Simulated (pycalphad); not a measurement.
Computed with pycalphad from the COST 507 light-alloy database (1999), at 1 atm. These are 1990s assessments: newer ones move some temperatures and phases. Phase fractions are per mole of atoms.

Compare equilibrium and Scheil-Gulliver solidification of Al-23.7Zn (at.%).

Both start at the liquidus, 581 °C. In full equilibrium the last liquid goes at 490 °C (range 91 K), and at 477 °C the alloy holds fcc. With no diffusion in the solid (Scheil-Gulliver, steps of 2 K) the liquid lasts to an invariant point at 381 °C (range 200 K), where the last 0.09 of it freezes; the solid then holds fcc 0.94, hcp (Zn) 0.06.

```json
[
 {"last step ahead of the change, T (°C)": "581", "liquid left there": "1.00", "liquid composition there (at.%)": "23.7 Zn", "solids forming below it": "fcc"},
 {"last step ahead of the change, T (°C)": "381", "liquid left there": "0.09", "liquid composition there (at.%)": "88.3 Zn", "solids forming below it": "fcc + hcp (Zn)"}
]
```
Solids once formed stay as they are in this model, so peritectic reactions do not proceed; the changes are located to one step.
